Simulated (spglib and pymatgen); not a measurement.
Simulated powder pattern, Cu Kα, λ = 1.54184 Å (kinematic, ideal powder, no thermal factors, no anomalous dispersion; the 14 strongest lines at most, above 1 %, up to 2θ = 90°):

| 2θ (°) | I/Imax (%) |
|---|---|
| 29.27 | 100 |
| 29.32 | 98 |
| 33.80 | 28 |
| 33.96 | 26 |
| 34.11 | 26 |
| 48.67 | 28 |
| 48.78 | 27 |
| 48.84 | 14 |
| 57.70 | 16 |
| 57.73 | 15 |
| 57.89 | 15 |
| 57.98 | 14 |
| 58.09 | 15 |
| 58.18 | 13 |

Q: To which candidate does the pattern belong?
A. Bi12PbO20, I23 (No. 197), a = b = c = 10.2594 Å, α = β = γ = 90.00°
B. Ta8Pb6O25, C2 (No. 5), a = 10.5583 Å, b = 10.6085 Å, c = 10.5128 Å, α = γ = 90.00°, β = 90.15°
C. TaMnO4, P-1 (No. 2), a = 4.6545 Å, b = 4.9990 Å, c = 5.7017 Å, α = 87.06°, β = 86.24°, γ = 88.47°
D. PbSe2O5, P2₁/c (No. 14), a = 4.5571 Å, b = 9.5221 Å, c = 12.5204 Å, α = γ = 90.00°, β = 111.07°

A: B, Ta8Pb6O25, C2 (No. 5), a = 10.5583 Å, b = 10.6085 Å, c = 10.5128 Å, α = γ = 90.00°, β = 90.15°

Other candidates: TaMnO4, DFT-relaxed, Materials Project mp-1306705; PbSe2O5, DFT-relaxed, Materials Project mp-662535; Bi12PbO20, DFT-relaxed, Materials Project mp-667342.

Coordinates from mp-676937 of the Materials Project (computed, not measured). (spglib and pymatgen; tolerance 0.01 Å.)
